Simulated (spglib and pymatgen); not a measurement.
This cell was written in a non-standard basis with a shifted origin.

```
Y6PdBr10
1.0
    1.10837     3.26700    -8.48690
    3.74477     5.53595     8.48690
    6.18259    -3.26700     8.48690
Br Pd Y
10 1 6
Direct
  0.62912   0.42543   0.67215
  0.11302   0.70383   0.24875
  0.40102   0.07893   0.97435
  0.56062   0.98293   0.77895
  0.99182   0.24873   0.31975
  0.93182   0.79163   0.43145
  0.76372   0.90223   0.62195
  0.83222   0.34473   0.51515
  0.46102   0.53603   0.86265
  0.27982   0.62383   0.04535
  0.19642   0.16383   0.14705
  0.01182   0.02483   0.91945
  0.57452   0.20963   0.22815
  0.32132   0.85983   0.47985
  0.07152   0.46783   0.81425
  0.81832   0.11803   0.06595
  0.38102   0.30283   0.37465
```

### Question
Find the space group, the conventional cell and the occupied Wyckoff positions.

### Answer
Triclinic, point group -1, Pearson symbol aP17; the primitive cell holds 17 atoms. Sites, in one of the equivalent choices of origin:

Space group P-1 (No. 2); a = 7.2910 Å, b = 9.1343 Å, c = 9.1613 Å, α = 108.14°, β = 96.95°, γ = 105.48°

| atom | site | symmetry | x | y | z |
|---|---|---|---|---|---|
| Y | 2i | 1 | 0.3666 | 0.1390 | 0.1820 |
| Y | 2i | 1 | 0.1269 | 0.0458 | 0.7488 |
| Y | 2i | 1 | 0.9712 | 0.3040 | 0.0961 |
| Pd | 1a | -1 | 0.0000 | 0.0000 | 0.0000 |
| Br | 2i | 1 | 0.0878 | 0.3722 | 0.8232 |
| Br | 2i | 1 | 0.2576 | 0.0849 | 0.4622 |
| Br | 2i | 1 | 0.4510 | 0.8191 | 0.0868 |
| Br | 2i | 1 | 0.3583 | 0.4600 | 0.2749 |
| Br | 2i | 1 | 0.7867 | 0.2616 | 0.3540 |

The structure is the DFT-relaxed one (GGA, GGA+U or r2SCAN) of Materials Project entry mp-1105593. Analysis: spglib and pymatgen, 0.01 Å.
